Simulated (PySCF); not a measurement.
Gas-phase reaction: 3 CHCl + CH3Cl + C4H6 (butadiene) = 4 C2H3Cl

Computed with PySCF (xtb for GFN2) and rigid-rotor harmonic-oscillator thermochemistry at 1 bar. † marks an energy on the PBE0/def2-TZVP geometry and frequencies; other levels use their own. CCSD(T) freezes the core. All species are closed-shell singlets. CCSD(T) isn't extrapolated to the basis-set limit; its ΔH°(298 K) is -916.0 kJ in def2-SVP and -886.5 kJ in def2-TZVPP. The harmonic model lacks anharmonicity and excited electronic states, which grow with temperature; levels with a mode under 35 cm⁻¹ are left out. Internal rotation in C4H6 (butadiene) is treated as a harmonic vibration of one conformer, which makes the entropy rough. Warning, large T1 diagnostic: CHCl (CCSD(T)/def2-SVP†).

ΔH° and ΔS° at 298 K: BLYP/def2-TZVP† -865 kJ, -161 J/K; CCSD(T)/def2-SVP† -916 kJ, -161 J/K; GFN2-xTB -897 kJ, -157 J/K; HF/def2-TZVP† -808 kJ, -161 J/K.

### Question
With the heat capacities included, give log10 K (1 bar) at 500, 800, 1000, 1200, 2000 K from BLYP/def2-TZVP†, CCSD(T)/def2-SVP†, GFN2-xTB, HF/def2-TZVP†.

### Answer
| T (K) | BLYP/def2-TZVP† | CCSD(T)/def2-SVP† | GFN2-xTB | HF/def2-TZVP† |
|---|---|---|---|---|
| 500 | 81.9 | 87.2 | 85.5 | 75.9 |
| 800 | 48.0 | 51.3 | 50.4 | 44.2 |
| 1000 | 36.7 | 39.4 | 38.7 | 33.7 |
| 1200 | 29.2 | 31.4 | 30.9 | 26.7 |
| 2000 | 14.3 | 15.6 | 15.5 | 12.8 |
